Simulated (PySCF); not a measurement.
Gas-phase reaction: 2 AlCl3.H2O → 2 AlO + 2 H2 + 3 Cl2

Computed with PySCF (xtb for GFN2) and rigid-rotor harmonic-oscillator thermochemistry at 1 bar. † marks an energy on the PBE0/def2-TZVP geometry and frequencies; other levels use their own. 6-31G* has spherical d functions here. Open shells (unrestricted): AlO (multiplicity 2); the rest are closed-shell singlets. GFN2 has no spin-polarisation term. B3LYP is the form with VWN-RPA correlation. Adducts (AlCl3.H2O) have no counterpoise correction, and HF, PBE, BLYP, B3LYP and PBE0 lack dispersion. AlCl3.H2O: computed as isolated molecules; such fragments, hydroxides, amides, oligomers or adducts are transient or little studied in the gas. The harmonic model lacks anharmonicity and excited electronic states, which grow with temperature; levels with a mode under 35 cm⁻¹ are left out. Soft modes under 120 cm⁻¹ make the harmonic entropy rough for AlCl3.H2O.

ΔH° and ΔS° at 298 K: B3LYP/6-31G* 1940 kJ, 618 J/K; B3LYP/def2-TZVP† 1898 kJ, 611 J/K; BLYP/def2-TZVP† 1748 kJ, 611 J/K; GFN2-xTB 1688 kJ, 563 J/K.

### Question
With the heat capacities included, give log10 K (1 bar) at 500, 600, 1600, 1800, 2000 K from B3LYP/6-31G*, B3LYP/def2-TZVP†, BLYP/def2-TZVP†, GFN2-xTB.

### Answer
```
T (K)  B3LYP/6-31G*  B3LYP/def2-TZVP†  BLYP/def2-TZVP†  GFN2-xTB
-----  ------------  ----------------  ---------------  --------
500          -170.5            -166.4           -150.7    -147.1
600          -136.7            -133.4           -120.4    -117.8
1600          -31.9             -30.9            -26.0     -27.0
1800          -25.0             -24.2            -19.9     -21.0
2000          -19.5             -18.8            -14.9     -16.3
```
